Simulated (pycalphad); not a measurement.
Source of the numbers: pycalphad with the COST 507 light-alloy database (1999); pressure 1 atm. The database dates from 1999; later assessments differ in places, in temperatures and in the compounds included. Amounts are mole fractions of atoms. Diffusion is slow at the low end, where real alloys seldom reach equilibrium.

Give the equilibrium state of Nb-25.05Ti (at.%) at 327 °C.

bcc, fraction 0.771, with 2.9 Ti at.%; hcp, fraction 0.229, with 99.59 Ti at.%.

Give the equilibrium state of Nb-25.05Ti (at.%) at 2177 °C.


```
T = 2450.00 K, P = 101325 Pa, N = 1 mol of atoms
G = -178867 J/mol, H = 76838 J/mol, S = 104.37 J/(mol K)  (SER reference)
chemical potentials (J/mol): Nb -174693, Ti -191358
phase             fraction      x(Nb)      x(Ti)
BCC_A2              0.7595     0.7774     0.2226
LIQUID              0.2405     0.6613     0.3387
```

BCC_A2 is bcc.
